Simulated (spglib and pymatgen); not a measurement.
Space group C2/c (No. 15); a = 8.4654 Å, b = 5.4054 Å, c = 6.7984 Å, α = γ = 90.00°, β = 127.02°

| atom | site | symmetry | x | y | z |
|---|---|---|---|---|---|
| Sm | 4e | 2 | 0.0000 | 0.1217 | 0.7500 |
| Ni | 8f | 1 | 0.1230 | 0.4053 | 0.1992 |
| B | 8f | 1 | 0.1725 | 0.6741 | 0.0277 |

Question: Which reflections appear in the electron diffraction pattern down [210]?

Answer: one of each Friedel pair, out to 0.96 1/Å (kinematic intensities, thin crystal, no double diffraction; above 0.5 % of the strongest):

| hkl | g (1/Å) | d (Å) | I (%) |
|---|---|---|---|
| 002 | 0.368 | 2.714 | 100 |
| 004 | 0.737 | 1.357 | 33 |
| 2 -4 -1 | 0.777 | 1.287 | 1.8 |
| 2 -4 0 | 0.797 | 1.255 | 11 |
| 2 -4 -2 | 0.800 | 1.250 | 3.9 |
| 2 -4 1 | 0.857 | 1.167 | 2.6 |
| 2 -4 -3 | 0.862 | 1.160 | 0.6 |
| 2 -4 2 | 0.950 | 1.053 | 18 |
| 2 -4 -4 | 0.957 | 1.045 | 0.5 |

Structure: Materials Project mp-1078891, relaxed with DFT. Analysis: spglib and pymatgen, 0.01 Å.
